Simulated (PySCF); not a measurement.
Gas-phase reaction: NH + NH₃ + 2 SiH ⇌ 2 HSiNH₂

Computed with PySCF and rigid-rotor harmonic-oscillator thermochemistry at 1 bar. † marks an energy on the PBE0/def2-TZVP geometry and frequencies; other levels use their own. MP2 freezes the core. 6-31G* has spherical d functions here. Open shells (unrestricted): NH (multiplicity 3), SiH (multiplicity 2); the rest are closed-shell singlets. Spin-orbit splitting is ignored; it lowers the true energy and changes the entropy of SiH. B3LYP is the form with VWN-RPA correlation. HSiNH₂: computed as isolated molecules; such fragments, hydroxides, amides, oligomers or adducts are transient or little studied in the gas. MP2 isn't extrapolated to the basis-set limit.

| level | ΔH°(298 K), kJ |
|---|---|
| B3LYP/6-31G* | ? |
| M06-2X/def2-TZVP† | -847 |
| MP2/def2-SVP† | -806 |
| PBE/def2-TZVP† | ? |
| PBE0/def2-QZVP† | ? |
| PBE0/def2-SVP† | -821 |
| r2SCAN/def2-TZVP† | -822 |
| LDA/def2-TZVP† | -994 |
| ωB97M-V/def2-TZVP† | ? |
| ωB97X-V/def2-TZVP† | -841 |

Problem. Complete the blanks.

Solution. 
- B3LYP/6-31G*, ΔH°(298 K), kJ: -792
- PBE/def2-TZVP†, ΔH°(298 K), kJ: -843
- PBE0/def2-QZVP†, ΔH°(298 K), kJ: -817
- ωB97M-V/def2-TZVP†, ΔH°(298 K), kJ: -852
